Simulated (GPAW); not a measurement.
# Several settings converged on Ru (P-3m1, 2 atoms in the cell)

```
Ru
1.0
    1.35093    -2.33989     0.00000
    1.35093     2.33989     0.00000
    0.00000     0.00000     4.26716
Ru
2
Direct
  0.33333   0.66667   0.26172
  0.66667   0.33333   0.75000
```

Base method: PBE, GPAW PAW datasets PBE (gpaw-data 1.0.1) (plane waves; GPAW).

Base settings: mode = pw; ecut = 600 eV; xc = PBE; kpts = 5 5 3; mesh shift (steps) = 0 0 0; occupations.name = fermi-dirac; occupations.width = 0.1 eV; nbands = -6; convergence.density = 1e-05 e/electron; convergence.energy = 1e-05 eV/electron.

The count of work is k-points × plane waves × bands × iterations; it is no time. Core times come from one kind of shared machine, to one figure; runs under 30 s give none.

**The cutoff for other potential files**

In this ladder: setups = {Ru: 8}.

The second cell is the first with its lattice scaled by 0.98.

The mesh stays at the base's, so the ladder's end is converged at best in this setting alone.

Only quantities that move along the ladder and can be compared are tabulated.

```tsv
ecut	free energy less the last step's (meV/atom)	energy of the compressed cell less the first (meV/atom)	pressure (GPa)	count of work / last
270 eV	44.45	137.42	13.34	0.092
330 eV	25.03	137.32	15.19	0.14
420 eV	16.89	137.10	14.81	0.16
510 eV	11.52	137.13	15.20	0.21
600 eV	9.73	137.13	15.01	0.32
720 eV	3.38	136.99	14.97	0.36
900 eV	0.12	137.00	15.21	0.51
1200 eV	0.00	137.00	15.23	1.0
```

Coarsest ecut that holds the free energy within 0.5 meV/atom of the last step, with all finer ones: 900 eV; the step before is off by 3.4 meV/atom.

Coarsest ecut that holds the energy of the compressed cell less the first within 0.2 meV/atom of the last step, with all finer ones: 420 eV, at 0.16 of the last step's count of work; the step before is off by 0.33 meV/atom.

Coarsest ecut that holds the pressure within 0.2 GPa of the last step, with all finer ones: 900 eV; the step before is off by 0.26 GPa.

The energy difference between the two cells stays within 1 meV/atom of the last step's from 270 eV on, the total only from 900 eV on: much of the error is common to both cells and cancels.

At the lowest cutoff the pressure lies 1.9 GPa under the last step's, the usual sign of Pulay stress in an incomplete plane-wave basis.

**The relaxed cell against the cutoff**

On Ru (P6_3/mmc, 2 atoms in the cell): atoms on their sites.

In this ladder: optimizer = BFGS; fmax = 0.03 eV/Å.

The mesh stays at the base's, so the ladder's end is converged at best in this setting alone.

Only quantities that move along the ladder and can be compared are tabulated.

```csv
ecut,relaxed volume (Å³/atom),relaxation steps,core time / last (rough)
300 eV,13.229,4,–
360 eV,13.386,4,–
420 eV,13.562,4,0.4
510 eV,13.670,4,0.4
600 eV,13.702,4,0.4
720 eV,13.711,4,0.6
900 eV,13.713,4,0.7
1200 eV,13.712,4,1
```

Coarsest ecut that holds the relaxed volume within 0.027 Å³/atom of the last step, with all finer ones: 600 eV, at about 0.4 of the last step's time; the step before is off by 0.042 Å³/atom.

At the lowest cutoff the cell relaxes to a volume 3.5 % smaller than at the highest.

On the base run: the starting cell has typed, rounded lattice constants, without a prior relaxation at this level. Its lattice was rescaled by up to half a per cent. One atom was moved a little off its site on purpose. Spin polarisation is off. Without a gap this mesh is coarse (it stands for a supercell whose shortest vector is 13 Å).
